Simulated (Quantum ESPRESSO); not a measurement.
Field gradients of K₂ScTlF₆ from the PAW reconstruction of the field gradient on a scalar-relativistic PBE ground state (a modified build of Quantum ESPRESSO, JTH datasets), 22.5 Ha, k-mesh 4×4×4 through Γ:

```
K2ScTlF6
1.0
    0.00000     4.67364     4.67364
    4.67364     0.00000     4.67364
    4.67364     4.67364     0.00000
K Sc Tl F
2 1 1 6
Direct
  0.75000   0.75000   0.75000
  0.25000   0.25000   0.25000
  0.00000   0.00000   0.00000
  0.50000   0.50000   0.50000
  0.78260   0.21740   0.21740
  0.21740   0.78260   0.78260
  0.21740   0.78260   0.21740
  0.78260   0.21740   0.78260
  0.21740   0.21740   0.78260
  0.78260   0.78260   0.21740
```
Geometry: a computed entry of the Materials Project; it was not checked against measured cells. It is K2ScTlF6 in Fm-3m; whether this form has been observed was not checked. Stability against distortions was not tested. The run has no spin polarisation.

Vzz is the sum of three terms, each taken along its main axis: the smooth valence density, the ions (nucleus and frozen core) with the augmentation charges of all other spheres, and the all-electron minus smooth density in the atom's own sphere. The split hangs on the datasets.  Cores are frozen. Against all-electron runs on small test molecules, this scheme's |Vzz| missed by −6 to +4 % (−29 % in KF) on F.

| site | smooth valence density | ions and other spheres | own sphere | Vzz (a.u.) |
|---|---|---|---|---|
| F (atoms 5, 6, 7, 8, 9, 10) | -0.266 | 0.323 | … | … |

### Question
Fill in the missing entries.

### Answer

- F (atoms 5, 6, 7, 8, 9, 10), own sphere: 0.188
- F (atoms 5, 6, 7, 8, 9, 10), Vzz (a.u.): 0.244
